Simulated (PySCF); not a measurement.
Gas-phase reaction: TaOCl₃ + 3 F + O₃ = TaOF₃ + 3 ClO

Energies from PySCF (xtb for GFN2), thermal terms from the rigid-rotor harmonic-oscillator model, ideal gas at 1 bar. † marks an energy on the PBE0/def2-TZVP geometry and frequencies; other levels use their own. Open shells (unrestricted): F (multiplicity 2, electronic degeneracy 6), ClO (multiplicity 2, electronic degeneracy 4); the rest are closed-shell singlets. GFN2 has no spin-polarisation term. Spin-orbit splitting is ignored; it lowers the true energy and changes the entropy of F, ClO. Ta: scalar-relativistic def2 core potential, no spin-orbit coupling. TaOF₃: computed as isolated molecules; such fragments, hydroxides, amides, oligomers or adducts are transient or little studied in the gas. The harmonic model lacks anharmonicity and excited electronic states, which grow with temperature; levels with a mode under 35 cm⁻¹ are left out. Strong static correlation: O₃. Soft modes under 120 cm⁻¹ make the harmonic entropy rough for TaOCl₃.

ΔH° and ΔS° at 298 K: GFN2-xTB -453 kJ, -72 J/K; M06-2X/def2-TZVP† -680 kJ, -74 J/K; PBE/def2-SVP -664 kJ, -73 J/K.

Question: With the heat capacities included, give log10 K (1 bar) at 500, 600, 1400, 1800, 2000 K from GFN2-xTB, M06-2X/def2-TZVP†, PBE/def2-SVP.

Answer: 
```tsv
T (K)	GFN2-xTB	M06-2X/def2-TZVP†	PBE/def2-SVP
500	43.5	67.2	65.5
600	35.6	55.3	53.8
1400	12.9	21.1	20.5
1800	9.0	15.4	14.9
2000	7.7	13.4	12.9
```
